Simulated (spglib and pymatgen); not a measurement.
Data:

```cif
data_Ba2LuO6Ru
_chemical_formula_sum 'Ba2 Lu1 Ru1 O6'
_space_group_name_H-M_alt 'P 1'
_space_group_IT_number 1
_cell_length_a 5.90848
_cell_length_b 5.90848
_cell_length_c 5.90848
_cell_angle_alpha 60.000
_cell_angle_beta 60.000
_cell_angle_gamma 60.000
loop_
_space_group_symop_operation_xyz
  'x, y, z'
loop_
_atom_site_label
_atom_site_type_symbol
_atom_site_fract_x
_atom_site_fract_y
_atom_site_fract_z
_atom_site_occupancy
Ba1 Ba 0.25000 0.25000 0.25000 1
Ba2 Ba 0.75000 0.75000 0.75000 1
Lu1 Lu 0.00000 0.00000 0.00000 1
Ru1 Ru 0.50000 0.50000 0.50000 1
O1 O 0.73816 0.73816 0.26184 1
O2 O 0.26184 0.26184 0.73816 1
O3 O 0.26184 0.73816 0.73816 1
O4 O 0.73816 0.26184 0.26184 1
O5 O 0.73816 0.26184 0.73816 1
O6 O 0.26184 0.73816 0.26184 1
```

Problem. Determine the space group and list the independent atoms.

Solution. Cubic, point group m-3m, Pearson symbol cF40; the primitive cell holds 10 atoms. Sites, in one of the equivalent choices of origin:

Space group Fm-3m (No. 225); a = b = c = 8.356 Å, α = β = γ = 90.00°

```json
[
 {"atom": "Ba", "site": "8c", "symmetry": "-43m", "x": "0.2500", "y": "0.2500", "z": "0.2500"},
 {"atom": "Lu", "site": "4a", "symmetry": "m-3m", "x": "0.0000", "y": "0.0000", "z": "0.0000"},
 {"atom": "Ru", "site": "4b", "symmetry": "m-3m", "x": "0.5000", "y": "0.5000", "z": "0.5000"},
 {"atom": "O", "site": "24e", "symmetry": "4m.m", "x": "0.0000", "y": "0.0000", "z": "0.2618"}
]
```

The structure is the DFT-relaxed one (GGA, GGA+U or r2SCAN) of Materials Project entry mp-6145. Worked out with spglib and pymatgen to 0.01 Å.
